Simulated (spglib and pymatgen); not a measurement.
## Al(CoSi)₂: a form to analyse

Space group P-3m1 (No. 164); a = b = 3.8894 Å, c = 4.5877 Å, α = β = 90.00°, γ = 120.00°

```
atom  site  symmetry       x       y       z
----  ----  --------  ------  ------  ------
Al      1a      -3m.  0.0000  0.0000  0.0000
Co      2d       3m.  0.6667  0.3333  0.1621
Si      2d       3m.  0.3333  0.6667  0.3481
```

List the spots of the zero-order Laue zone for the beam along [111].

one of each Friedel pair, out to 0.90 1/Å (kinematic intensities, thin crystal, no double diffraction; above 0.5 % of the strongest):

| hkl | g (1/Å) | d (Å) | I (%) |
|---|---|---|---|
| 1 -1 0 | 0.297 | 3.368 | 41 |
| 1 0 -1 | 0.368 | 2.715 | 0.8 |
| 0 1 -1 | 0.368 | 2.715 | 26 |
| 2 -1 -1 | 0.559 | 1.790 | 10 |
| 1 -2 1 | 0.559 | 1.790 | 10 |
| 2 -2 0 | 0.594 | 1.684 | 13 |
| 1 1 -2 | 0.674 | 1.483 | 5.3 |
| 2 0 -2 | 0.737 | 1.358 | 100 |
| 0 2 -2 | 0.737 | 1.358 | 13 |
| 3 -2 -1 | 0.815 | 1.227 | 6.1 |
| 2 -3 1 | 0.815 | 1.227 | 1.0 |
| 3 -3 0 | 0.891 | 1.123 | 64 |
| 3 -1 -2 | 0.898 | 1.113 | 8.2 |
| 1 -3 2 | 0.898 | 1.113 | 61 |

Coordinates from mp-10010 of the Materials Project (computed, not measured). By spglib and pymatgen, symprec 0.01 Å.
